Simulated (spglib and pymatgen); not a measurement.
```cif
data_Sr8Zn104
_chemical_formula_sum 'Sr8 Zn104'
_space_group_name_H-M_alt 'Fm-3c'
_space_group_IT_number 226
_space_group_name_Hall '-F 4a 2 3'
_cell_length_a 12.10930
_cell_length_b 12.10930
_cell_length_c 12.10930
_cell_angle_alpha 90.000
_cell_angle_beta 90.000
_cell_angle_gamma 90.000
loop_
_atom_site_label
_atom_site_type_symbol
_atom_site_symmetry_multiplicity
_atom_site_Wyckoff_symbol
_atom_site_fract_x
_atom_site_fract_y
_atom_site_fract_z
_atom_site_occupancy
Sr1 Sr 8 a 0.25000 0.25000 0.25000 1
Zn1 Zn 96 i 0.00000 0.12004 0.17907 1
Zn2 Zn 8 b 0.00000 0.00000 0.00000 1
```

Question: Describe the stacking of atomic layers parallel to (001) and the surface mesh of an ideal cut.

Answer: Surface mesh 8.563 Å × 8.563 Å, angle 90.0°, area 73.32 Å². The stacking repeats (up to a lateral shift) every 6.055 Å. Layers (atoms within 0.1 Å grouped), per mesh:

| layer | height (Å) | atoms | gap to next (Å) |
|---|---|---|---|
| 1 | 0.00 | Zn10 | 1.45 |
| 2 | 1.45 | Zn4 | 0.71 |
| 3 | 2.17 | Zn4 | 0.86 |
| 4 | 3.03 | Sr2 | 0.86 |
| 5 | 3.89 | Zn4 | 0.71 |
| 6 | 4.60 | Zn4 | 1.45 |

Structure: Materials Project mp-672707, relaxed with DFT. Worked out with spglib and pymatgen to 0.01 Å.
